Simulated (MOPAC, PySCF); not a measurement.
C4H12GeO4, SMILES `C[O][Ge]([O]C)([O]C)[O]C`, neutral singlet in the gas phase. 

Cartesian coordinates (Å):
SMILES: C[O][Ge]([O]C)([O]C)[O]C
```xyz
21

C     -0.9062     2.1815    -1.4258
O     -0.1774     1.7151    -0.3150
Ge     0.0004    -0.0004     0.0001
O      1.2351    -0.1560     1.2351
C      2.4283     0.5889     1.1723
O      0.3727    -0.7550    -1.5380
C      0.3338    -2.1539    -1.6933
O     -1.4291    -0.8055     0.6184
C     -1.8560    -0.6163     1.9467
H     -0.6213     1.6627    -2.3568
H     -1.9946     2.0605    -1.2809
H     -0.6953     3.2550    -1.5465
H      2.2409     1.6567     0.9680
H      3.1115     0.2021     0.3952
H      2.9356     0.5041     2.1455
H     -0.5907    -2.5920    -1.2805
H      0.3759    -2.3795    -2.7698
H      1.1964    -2.6436    -1.2070
H     -1.0294    -0.7291     2.6686
H     -2.6207    -1.3755     2.1712
H     -2.3098     0.3802     2.0926
```
Charge 0, multiplicity 1.

All levels are single points at this geometry (PBE0-D3(BJ)/def2-SVP); Pople sets use spherical d functions. Orbital energies aren't observables, and empty levels follow the basis.

```
level                            HOMO (eV)  LUMO (eV)  gap (eV)  dipole (D)  vertical IE, Delta-SCF (eV)
-------------------------------  ---------  ---------  --------  ----------  ---------------------------
PBE-D3(BJ)/def2-TZVP in PySCF        -6.45      -0.83      5.62        0.00                            –
PBE0-D3(BJ)/def2-TZVP in PySCF       -8.06       0.27      8.32        0.00                         9.73
ωB97X-D3(BJ)/def2-TZVP in PySCF     -10.60       2.41     13.01        0.00                        10.41
B3LYP/6-31G* in PySCF                -7.54       0.28      7.82        0.00                         9.56
B3LYP/LANL2DZ in PySCF               -7.67       0.01      7.67        0.00                            –
BP86/6-31G* in PySCF                 -6.27      -0.65      5.62        0.00                            –
M06-2X/6-31G* in PySCF               -9.47       1.66     11.14        0.00                            –
PBE/6-31G* in PySCF                  -6.15      -0.54      5.61        0.00                            –
SVWN5/6-31G* in PySCF                -6.26      -0.84      5.42        0.00                            –
HF/3-21G in PySCF                   -11.76       5.06     16.82        0.00                            –
HF/STO-3G in PySCF                   -8.58       9.79     18.36        0.00                            –
PM3 in MOPAC                        -10.26       0.46     10.72        0.00                            –
PM7 in MOPAC                         -9.68      -0.52      9.16        0.00                            –
```
